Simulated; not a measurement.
A run for the program: R-BHLYP/def2-TZVPPD on C3H4 (SMILES C=C=C). Files ending in .json are basis or fitting sets from the Basis Set Exchange.

Input for the program:
```yaml
crystal:
  periodic: [false, false, false]
  atoms:
    - {symbol: C, position_ang: [-0.85234938, 1.01297700, 4.19454336]}
    - {symbol: C, position_ang: [-0.10030669, -0.04329079, 4.28953001]}
    - {symbol: C, position_ang: [0.65470190, -1.09846285, 4.36981294]}
    - {symbol: H, position_ang: [-1.90725263, 0.93422885, 3.95876080]}
    - {symbol: H, position_ang: [-0.44849264, 2.00756403, 4.34393191]}
    - {symbol: H, position_ang: [0.79387858, -1.62325927, 5.30792655]}
    - {symbol: H, position_ang: [1.17000883, -1.48609558, 3.49831372]}
basis:
  gaussian:
    orbitals: def2-TZVPPD.json
hamiltonian:
  xc: {name: BHLYP}
scf: {lower_state_search: off}
```

Task: Predict the final total energy.

Result: -116.6254 hartree.
